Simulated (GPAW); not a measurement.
# 1 ML Cr on Pd(111), fcc site, 1 substrate layers: which magnetic order is lowest, part 2 of 2

A self-consistent run ends on one state, which hangs on the start. Several orders of 1 ML Cr on Pd(111), fcc site, 1 substrate layers are started in GPAW and their energies compared.

GPAW 26.7.0; LDA; plane waves with GPAW's PAW setups, scalar-relativistic.

So far. Step 2 (Run 1 (ferro +)): After 28 cycles the largest moment stands at 1.44 μB.

**3. Start 2: antiferro q=(0,1/2,0) +-**

Another pattern of signs weighs the neighbour shells otherwise.

This order needs a doubled cell of 4 atoms. Its mesh is chosen so that both cells sample the same points.

Input file order2.py:

```python
import json
import numpy as np
from ase import Atoms
from ase.parallel import paropen, parprint
from gpaw import GPAW

atoms = Atoms(['Pd', 'Pd', 'Cr', 'Cr'],
    cell=[[2.752767, 0.0, 0.0],
         [-2.752766, 4.767932, 0.0],
         [0.0, 0.0, 16.128489]],
    scaled_positions=[[0.0, 0.0, 0.434015],
         [0.0, 0.5, 0.434015],
         [0.666667, 0.1666665, 0.565985],
         [0.666667, 0.6666665, 0.565985]],
    pbc=True,
    magmoms=[0.0, 0.0, 2.5, -2.5])
atoms.calc = GPAW(mode={'name': 'pw', 'ecut': 550},
    xc='LDA',
    kpts={'size': (12, 6, 1), 'gamma': True},
    occupations={'name': 'fermi-dirac', 'width': 0.05},
    convergence={'density': 1e-05, 'energy': 1e-05},
    maxiter=200,
    symmetry={'tolerance': 1e-4},
    txt='order2.txt')
e = atoms.get_potential_energy(force_consistent=True)
res = {'free_energy': e, 'energy_sigma0': atoms.get_potential_energy(), 'fermi_energy': atoms.calc.get_fermi_level()}
res['moments'] = atoms.get_magnetic_moments().tolist()
res['total'] = atoms.get_magnetic_moment()
parprint('site moments (muB):', np.round(res['moments'], 3))
parprint(f"total moment: {res['total']:.3f} muB")
parprint(f'free energy: {e:.6f} eV')
atoms.calc.write('order2.gpw')
with paropen('results.json', 'w') as f:
    json.dump(res, f)
```

The run is started by

```
$ OMP_NUM_THREADS=1 mpirun -n 2 gpaw python order2.py > order2.log
```

Numbers of over 12 decimals in the logs are rounded to 6 here.

The log of the run:

```text
site moments (muB): [ 0.011 -0.011  2.98  -2.98 ]
total moment: 0.000 muB
free energy: -27.058121 eV

--- order2.txt ---
Input parameters:
  mode=PW(ecut=550),
  convergence={'density': 1e-05, 'energy': 1e-05},
  kpts=MonkhorstPack(size=(12, 6, 1), gamma=True),
  maxiter=200,
  occupations=Occupations(name='fermi-dirac', width=0.05),
  symmetry=Symmetry(tolerance=0.0001),
  xc=XC(name='LDA')

Diagonalizing LCAO Hamiltonian
Converting LCAO to pw mode

            Cr
               Cr

        Pd
           Pd

Atoms  # Å, Bohr magnetons
|   | symbol |         x |        y |        z |    initial magnetic moments |
|---|--------|-----------|----------|----------|-----------------------------|
| 0 |     Pd |  0.000000 | 0.000000 | 7.000006 | ( 0.0000,  0.0000,  0.0000) |
| 1 |     Pd | -1.376383 | 2.383966 | 7.000006 | ( 0.0000,  0.0000,  0.0000) |
| 2 |     Cr |  1.376385 | 0.794655 | 9.128483 | ( 0.0000,  0.0000,  2.5000) |
| 3 |     Cr |  0.000002 | 3.178621 | 9.128483 | ( 0.0000,  0.0000, -2.5000) |

Unit cell  # Å
| periodic |         x |        y |         z |   lengths |     angles |
|----------|-----------|----------|-----------|-----------|------------|
|      yes |  2.752767 | 0.000000 |  0.000000 |  2.752767 |  90.000000 |
|      yes | -2.752766 | 4.767932 |  0.000000 |  5.505533 |  90.000000 |
|      yes |  0.000000 | 0.000000 | 16.128489 | 16.128489 | 119.999993 |

Number of symmetries: 1

BZ-sampling:
  Number of BZ points: 72
  Number of IBZ points: 38

  Monkhorst-Pack size: [12, 6, 1]
  Monkhorst-Pack shift: [0.041667, 0.083333, 0.0]

Plane wave coefficients: 6232
Cutoff: 550.0 eV

Spin-components: 2 (collinear spins)
Bands:           31
Projectors:      24
Spin-degeneracy: 1
Datatype:        complex128

Parallelization:
  kpt:    2
  domain: 1
  band:   1

Density:
  Valence electrons: 44.0
  Components: 2
  Grid points: [15 30 90]
  Charge: 0.0  # |e|

Potential:
  Grid points: [15 30 90]

[... setups left out ...]
Reference energy: -331249.522919  # eV

eigensolver:
  PPCG
  Converge bands: occupied
  niter=2

density mixing:
  MSR1-Mixer
  Pratt-step length: 0.05
  Maximum mixing coefficient: 0.75
  Old densities: 10
  SVD Regularization: 0.005
  Good broyden scale: 1.0
  Trust region scale: 1.0
  Backstep threshold: 4.0
  History deletion threshold: 6.0
  Fourier metric: weight=20.0, sigma=0.015

occupation numbers:
  Fermi-Dirac:
    width: 0.0500  # eV

poisson solver:
  ecut: 4400.0  # eV

xc functional:
  name: None

convergence criteria:
- Maximum integral of absolute [dens]ity change: 1e-05 electrons / valence electron
- Maximum [total energy] change in last 3 cyles: 1e-05 eV / valence electron
- Maximum integral of absolute [eigenst]ate change: 4e-08 eV^2 / valence electron
maximum number of iterations: 200

SCF iterations
|iter     |      energy | eigst |  dens |  magmom |
|---------|-------------|-------|-------|---------|
|iter:   1|       0s |  -64.776845 | +0.46 |       |  +0.0000|
|iter:   2|      21s |  -46.138740 | +0.86 | -0.24 |  -0.0000|
|iter:   3|      41s |  -30.975745 | -0.20 | -0.54 |  -0.0000|
|iter:   4|      61s |  -31.102465 | -0.15 | -0.86 |  -0.0000|
|iter:   5|      82s |  -26.971904 | -0.81 | -0.67 |  -0.0000|
|iter:   6|     102s |  -26.762519 | -1.31 | -1.13 |  -0.0000|
|iter:   7|     122s |  -26.823130 | -1.85 | -1.29 |  -0.0000|
|iter:   8|     142s |  -26.759918 | -2.13 | -1.28 |  +0.0000|
|iter:   9|     164s |  -26.785476 | -2.04 | -1.38 |  -0.0000|
|iter:  10|     184s |  -26.788535 | -2.08 | -1.44 |  +0.0000|
[... 12 iterations left out ...]
|iter:  23|     447s |  -27.039539c| -5.55 | -4.55 |  +0.0000|
|iter:  24|     467s |  -27.039541c| -5.91 | -4.64 |  +0.0000|
|iter:  25|     486s |  -27.039544c| -6.05 | -4.40 |  +0.0000|
|iter:  26|     506s |  -27.039544c| -6.24 | -4.82 |  +0.0000|
|iter:  27|     526s |  -27.039546c| -6.45 | -5.01c|  +0.0000|
|iter:  28|     546s |  -27.039546c| -6.66 | -4.60 |  +0.0000|
|iter:  29|     565s |  -27.039547c| -6.81 | -5.22c|  +0.0000|
|iter:  30|     584s |  -27.039547c| -6.93 | -4.71 |  +0.0000|
|iter:  31|     604s |  -27.039547c| -7.39 | -5.49c|  +0.0000|
|iter:  32|     615s |  -27.039547c| -7.69c| -5.29c|  +0.0000|

Converged in 32 steps
Energy contributions relative to reference atoms: (reference = -331249.522919)

Energy contributions:
  Kinetic:         -28.718394
  Coulomb:          11.010655
  Zero:             -0.346804
  External:          0.000000
  Xc:               -8.966429
  Entropy:          -0.037149
  Spinorbit:         0.000000
  ----------------------------
  Free energy:     -27.058121
  Extrapolated:    -27.039547

dipole moment: (-3.672912, -16.868761, 0.010860)  # |e|*Ang

Total magnetic moment: (0.000000, 0.000000, 0.000002)

Local magnetic moments
|        x |        y |         z |
|----------|----------|-----------|
| 0.000000 | 0.000000 |  0.010584 |  # Pd   0
| 0.000000 | 0.000000 | -0.010583 |  # Pd   1
| 0.000000 | 0.000000 |  2.980277 |  # Cr   2
| 0.000000 | 0.000000 | -2.980273 |  # Cr   3

Fermi level: -1.085
Eigenvalues  # (at kpt = [-0.000, 0.000, 0.000])
| band index |      eig [eV] | occ [0-1] |      eig [eV] | occ [0-1] |
|------------|---------------|-----------|---------------|-----------|
|          0 |       -51.136 |     1.000 |       -51.136 |     1.000 |
|        ... |               |           |               |           |
|         14 |        -3.029 |     1.000 |        -3.029 |     1.000 |
|         15 |        -2.892 |     1.000 |        -2.892 |     1.000 |
|         16 |        -2.522 |     1.000 |        -2.522 |     1.000 |
|         17 |        -2.449 |     1.000 |        -2.449 |     1.000 |
|         18 |        -1.984 |     1.000 |        -1.984 |     1.000 |
|         19 |        -1.754 |     1.000 |        -1.754 |     1.000 |
|         20 |        -1.461 |     0.999 |        -1.461 |     0.999 |
|         21 |        -1.191 |     0.893 |        -1.191 |     0.893 |
|         22 |        -0.967 |     0.087 |        -0.967 |     0.087 |
|         23 |        -0.485 |     0.000 |        -0.485 |     0.000 |
|         24 |        -0.236 |     0.000 |        -0.236 |     0.000 |
|         25 |         0.019 |     0.000 |         0.019 |     0.000 |
|         26 |         0.928 |     0.000 |         0.928 |     0.000 |
|         27 |         0.994 |     0.000 |         0.994 |     0.000 |
|         28 |         1.563 |     0.000 |         1.563 |     0.000 |
|         29 |         1.853 |     0.000 |         1.853 |     0.000 |
|         30 |         2.528 |     0.000 |         2.528 |     0.000 |

No gap
No difference between direct/indirect transitions
```

The job ended after 11 min (2 MPI ranks of Arm Neoverse N1, shared host; peak memory 0.8 GiB; 21 min of CPU time).

Spin moment in the augmentation sphere by atom:

```
atom  spin moment in the augmentation sphere (μB)
 Pd1                                         0.01
 Pd2                                        -0.01
 Cr3                                         2.98
 Cr4                                        -2.98
```

Numbers from this step:

```
magnetization : 0 μB
final state   : antiferromagnetic
```

It lies 476 meV a seeded atom under the first start, and its largest moment is 2.98 μB against 1.44 μB.

**4. Order 3, typed as no spin polarisation**

A run without seeds gives the energy of the state without moments.

Input file nospin.py:

```python
import json
import numpy as np
from ase import Atoms
from ase.parallel import paropen, parprint
from gpaw import GPAW

atoms = Atoms(['Pd', 'Cr'],
    cell=[[2.752767, 0.0, 0.0],
         [-1.376383, 2.383966, 0.0],
         [0.0, 0.0, 16.128489]],
    scaled_positions=[[0.0, 0.0, 0.434015],
         [0.666667, 0.333333, 0.565985]],
    pbc=True)
atoms.calc = GPAW(mode={'name': 'pw', 'ecut': 550},
    xc='LDA',
    kpts={'size': (12, 12, 1), 'gamma': True},
    occupations={'name': 'fermi-dirac', 'width': 0.05},
    convergence={'density': 1e-05, 'energy': 1e-05},
    maxiter=200,
    symmetry={'tolerance': 1e-4},
    txt='nospin.txt')
e = atoms.get_potential_energy(force_consistent=True)
res = {'free_energy': e, 'energy_sigma0': atoms.get_potential_energy(), 'fermi_energy': atoms.calc.get_fermi_level()}
parprint(f'free energy: {e:.6f} eV')
atoms.calc.write('nospin.gpw')
with paropen('results.json', 'w') as f:
    json.dump(res, f)
```

The run is started by

```
$ OMP_NUM_THREADS=1 mpirun -n 2 gpaw python nospin.py > nospin.log
```

The log of the run:

```text
free energy: -13.053676 eV

--- nospin.txt ---
Input parameters:
  mode=PW(ecut=550),
  convergence={'density': 1e-05, 'energy': 1e-05},
  kpts=MonkhorstPack(size=(12, 12, 1), gamma=True),
  maxiter=200,
  occupations=Occupations(name='fermi-dirac', width=0.05),
  symmetry=Symmetry(tolerance=0.0001),
  xc=XC(name='LDA')

Diagonalizing LCAO Hamiltonian
Converting LCAO to pw mode

           Cr

       Pd

[...]
|          0 |       -51.393 |     2.000 |
|        ... |               |           |
|          5 |        -4.143 |     2.000 |
|          6 |        -4.143 |     2.000 |
|          7 |        -3.238 |     2.000 |
|          8 |        -2.823 |     2.000 |
[...]
|         14 |        -0.304 |     0.000 |
|         15 |        -0.281 |     0.000 |
|         16 |         3.801 |     0.000 |
|         17 |         3.859 |     0.000 |

No gap
No difference between direct/indirect transitions

[key lines of the parts left out:]
Free energy:     -13.053676
Converged in 23 steps
dipole moment: (-1.760602, -8.483694, -0.025588)  # |e|*Ang
Fermi level: -1.262
```

Elapsed: 31 s, on 2 MPI ranks; peak memory 0.38 GiB.

This step gave:

| Property | Result |
| --- | --- |
| final state | non-magnetic (no spin polarisation) |

It lies 0.249 meV a seeded atom under the first start.

**5. Ranking**

These are free energies at a smearing of 0.05 eV, so its entropy term is in the differences. They are divided by the number of seeded atoms, so that cells of unlike size compare. Wavevectors q in the names are fractions of the reciprocal vectors of the first run's cell.

Orders:

```
                   start        final state  typed order kept  energy over the lowest (meV a seeded atom)  largest site moment (μB)  net moment (μB a primitive cell)  mesh matched  CPU time (s)
                 ferro +      ferromagnetic               yes                                       475.6                     1.439                             1.753           yes         148.9
antiferro q=(0,1/2,0) +-  antiferromagnetic               yes                                           0                      2.98                                 0           yes          1289
    no spin polarisation       non-magnetic                 -                                       475.4                         0                                 0           yes          61.8
```

**6. Outcome**

| Quantity | Value |
| --- | --- |
| lowest state found | antiferromagnetic (typed antiferro q=(0,1/2,0) +-) |
| largest site moment | 2.98 μB |
| next state | non-magnetic, 475 meV a seeded atom higher |
| energy gained by spin polarisation | 475 meV a seeded atom |

The lowest state found is antiferromagnetic, reached from the start antiferro q=(0,1/2,0) +-, with moments up to 2.98 μB. Only 3 starts are shown; other collinear patterns, canted and longer-period orders are not.

[Logs and program files are shortened in this print: banners, set-up blocks, solver, clock and traceback lines can be left out without a mark of their own.]

[Logs are printed without paths, hosts, clocks, repeated set-up lines and the standing remarks that a program may print on its own settings, such as how far it seeks lower states.]

[Hosts, paths, dates, database ids (printed as entryN), source tags and the programs' standing remarks are cut or masked in the printed files.]

[Where a cell is said to come from a database of computed structures, the database is the Materials Project.]
